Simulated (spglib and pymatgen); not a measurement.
Dy$_{3}$(Si$_{3}$Pd$_{10}$)$_{2}$: one structure

Space group Fm-3m (No. 225); a = b = c = 12.220 Å, α = β = γ = 90.00°

```
atom  site  symmetry       x       y       z
----  ----  --------  ------  ------  ------
Dy      8c      -43m  0.2500  0.2500  0.2500
Dy      4a      m-3m  0.0000  0.0000  0.0000
Si     24e      4m.m  0.0000  0.0000  0.2670
Pd     32f       .3m  0.3836  0.3836  0.3836
Pd     48h      m.m2  0.0000  0.1729  0.1729
```

Question: Which lines does a powder of this crystal give with Ag Kα radiation (λ = 0.560885 Å)?

Answer: Simulated powder pattern, Ag Kα, λ = 0.560885 Å (kinematic, ideal powder, no thermal factors, no anomalous dispersion; the 30 strongest lines at most, above 1 %, up to 2θ = 30°):

```
2θ (°)  I/Imax (%)             hkl
------  ----------  --------------
8.73           3.3           (311)
11.78           22           (420)
12.91           36           (422)
13.70          100     (333)+(511)
14.92           34           (440)
15.61           23           (531)
15.83          9.5     (600)+(442)
16.69          4.2           (620)
17.31          2.5           (533)
17.51           13           (622)
19.05          1.8           (640)
21.16          6.1           (800)
21.65          1.7           (733)
21.82          8.3     (644)+(820)
22.46           34     (660)+(822)
22.93           17     (751)+(555)
23.08          1.7           (662)
23.69          2.6           (840)
24.14          6.1     (911)+(753)
24.86          2.3           (664)
25.29          4.7           (931)
25.99           24           (844)
26.40           11     (933)+(771)
26.53          3.6  (860)+(10 0 0)
27.47          1.4     (951)+(773)
27.60          1.9  (666)+(10 2 2)
28.49          2.6           (953)
28.62          3.8  (10 4 0)+(864)
29.12          3.8        (10 4 2)
29.49          4.3  (11 1 1)+(775)
```

Coordinates from mp-1213199 of the Materials Project (computed, not measured). (spglib and pymatgen; tolerance 0.01 Å.)
